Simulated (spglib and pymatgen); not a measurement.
ScAl2Ni: orthorhombic, a = 3.9925 Å, b = 9.4840 Å, c = 6.6654 Å, α = 90.00°, β = 90.00°, γ = 90.00°.

**Question.** Compute d for (321) and (032) and their interplanar angle.

**Answer.** d(321) = 1.258 Å, d(032) = 2.294 Å, angle between normals 71.2°; both lie in the zone [1 -6 9].

**Question.** Give the spacings of the planes (-1 1 1) and (230) and the angle between them.

**Answer.** d(-1 1 1) = 3.221 Å, d(230) = 1.688 Å, angle between normals 120.1°; both lie in the zone [-3 2 -5].

**Question.** Give the spacings of the planes (232) and (2 -1 0) and the angle between them.

**Answer.** d(232) = 1.506 Å, d(2 -1 0) = 1.953 Å, angle between normals 50.2°; both lie in the zone [1 2 -4].

Structure: Materials Project mp-12781, relaxed with DFT. Worked out with spglib and pymatgen to 0.01 Å.
